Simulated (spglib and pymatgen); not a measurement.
# LaGa$_{3}$Pt in I-4m2

```cif
data_Ga6La2Pt2
_chemical_formula_sum 'La2 Ga6 Pt2'
_space_group_name_H-M_alt 'I-4m2'
_space_group_IT_number 119
_space_group_name_Hall 'I -4 -2'
_cell_length_a 4.30738
_cell_length_b 4.30738
_cell_length_c 10.56922
_cell_angle_alpha 90.000
_cell_angle_beta 90.000
_cell_angle_gamma 90.000
loop_
_atom_site_label
_atom_site_type_symbol
_atom_site_symmetry_multiplicity
_atom_site_Wyckoff_symbol
_atom_site_fract_x
_atom_site_fract_y
_atom_site_fract_z
_atom_site_occupancy
La1 La 2 a 0.00000 0.00000 0.00000 1
Ga1 Ga 4 e 0.00000 0.00000 0.38082 1
Ga2 Ga 2 c 0.00000 0.50000 0.25000 1
Pt1 Pt 2 d 0.50000 0.00000 0.25000 1
```

Problem. Do the factor-group analysis of the Γ-point phonons.

Solution. Point group -42m, 5 atoms in the primitive cell, 15 modes. Γ = A1 + 4B2 + 5E. Acoustic: B2 + E. IR active: 3B2 + 4E. Raman active: A1 + 3B2 + 4E. Silent: none. (Labels as in phonopy's character tables, standard setting.)

Structure: Materials Project mp-1222794, relaxed with DFT. Analysis: spglib and pymatgen, 0.01 Å.
